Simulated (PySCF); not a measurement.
Si(CCH)2(H)(OH) (C4H4OSi), SMILES C(#C)[SiH](C#C)O.

Geometry: TPSSh-D3(BJ)/def2-SVP. The structure was generated by enumeration, and PubChem lists no compound with its InChIKey, so it may never have been made. Other conformers were not sampled.

Two levels are set side by side: PBE/def2-TZVP (PySCF) and r2SCAN/def2-TZVP (PySCF). Same geometry, gas phase. Differences are taken from unrounded values.

```csv
quantity,r2SCAN,PBE,PBE minus r2SCAN
orbital gap (eV),5.56,5.08,-0.48
highest occupied level (eV),-7.23,-6.99,0.24
lowest empty level (eV),-1.67,-1.91,-0.24
dipole moment (D),1.94,1.85,-0.09
mean polarisability (bohr³),69.3,71.1,1.9
```

Rough cost on one machine, each run with all the roots and properties that it gave: r2SCAN against PBE about 4 times.
